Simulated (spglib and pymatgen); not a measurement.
## DyAgSn in P6₃mc

Space group P6₃mc (No. 186); a = b = 4.695 Å, c = 7.411 Å, α = β = 90.00°, γ = 120.00°

| atom | site | symmetry | x | y | z |
|---|---|---|---|---|---|
| Dy | 2a | 3m. | 0.0000 | 0.0000 | 0.2241 |
| Ag | 2b | 3m. | 0.3333 | 0.6667 | 0.0400 |
| Sn | 2b | 3m. | 0.3333 | 0.6667 | 0.4440 |

Problem. Decompose the zone-centre vibrations into irreducible representations and say which are IR or Raman active.

Solution. Point group 6mm, 6 atoms in the primitive cell, 18 modes. Γ = 3A1 + 3B1 + 3E1 + 3E2. Acoustic: A1 + E1. IR active: 2A1 + 2E1. Raman active: 2A1 + 2E1 + 3E2. Silent: 3B1. (Labels as in phonopy's character tables, standard setting.)

Coordinates from mp-21198 of the Materials Project (computed, not measured). (spglib and pymatgen; tolerance 0.01 Å.)
